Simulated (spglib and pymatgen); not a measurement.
Simulated powder pattern, Cu Kα, λ = 1.54184 Å (kinematic, ideal powder, no thermal factors, no anomalous dispersion; the 14 strongest lines at most, above 1 %, up to 2θ = 90°):

| 2θ (°) | I/Imax (%) |
|---|---|
| 17.68 | 17 |
| 18.43 | 45 |
| 23.52 | 100 |
| 23.89 | 19 |
| 27.70 | 12 |
| 30.44 | 24 |
| 30.99 | 18 |
| 32.12 | 34 |
| 35.47 | 33 |
| 36.01 | 17 |
| 38.48 | 15 |
| 39.37 | 24 |
| 40.75 | 18 |
| 57.67 | 11 |

Task: To which candidate does the pattern belong?
A) Na2ZnCl4, Pnma (No. 62), a = 13.6434 Å, b = 7.9824 Å, c = 6.3744 Å, α = β = γ = 90.00°
B) BaZnCl4, Pnna (No. 52), a = 7.2743 Å, b = 9.9759 Å, c = 9.6291 Å, α = β = γ = 90.00°
C) K3Zn2Cl7, P-1 (No. 2), a = 7.0630 Å, b = 10.9387 Å, c = 11.0439 Å, α = 118.52°, β = 107.53°, γ = 90.61°
D) BaZnCl4, Pbcn (No. 60), a = 6.5242 Å, b = 15.4584 Å, c = 6.8712 Å, α = β = γ = 90.00°

Result: B, BaZnCl4, Pnna (No. 52), a = 7.2743 Å, b = 9.9759 Å, c = 9.6291 Å, α = β = γ = 90.00°

Other candidates: Na2ZnCl4, DFT-relaxed, Materials Project mp-616461; BaZnCl4, DFT-relaxed, Materials Project mp-23522; K3Zn2Cl7, DFT-relaxed, Materials Project mp-1190451.

Coordinates from mp-23373 of the Materials Project (computed, not measured). By spglib and pymatgen, symprec 0.01 Å.
